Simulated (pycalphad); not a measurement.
Phase fractions of Al-2.99Cu-1.117Mg (wt.%)

Computed with pycalphad from the COST 507 light-alloy database (1999), at 1 atm. The database dates from 1999; later assessments differ in places, in temperatures and in the compounds included. Phase fractions are per mole of atoms. Diffusion is slow at the low end, where real alloys seldom reach equilibrium.

```csv
T (K),liquid,fcc,ALCU_THETA,SPHASE
940,1.000,-,-,-
900,0.277,0.723,-,-
860,0.038,0.962,-,-
820,-,1.000,-,-
740,-,1.000,-,-
700,-,0.990,0.010,-
660,-,0.980,0.020,-
620,-,[?],[?],[?]
580,-,[?],[?],[?]
540,-,0.957,0.010,0.033
500,-,0.953,0.007,0.040
460,-,0.951,0.005,0.044
420,-,0.950,0.003,0.047
380,-,0.949,0.002,0.049
```

Problem. Complete the blanks.

Solution. 
- 620, fcc: 0.970
- 620, ALCU_THETA: 0.017
- 620, SPHASE: 0.013
- 580, fcc: 0.962
- 580, ALCU_THETA: 0.013
- 580, SPHASE: 0.025

Database names, with the compositions (at.%) that they take in these runs: ALCU_THETA: Al 67 Cu 33; SPHASE: Al 50 Cu 25 Mg 25.
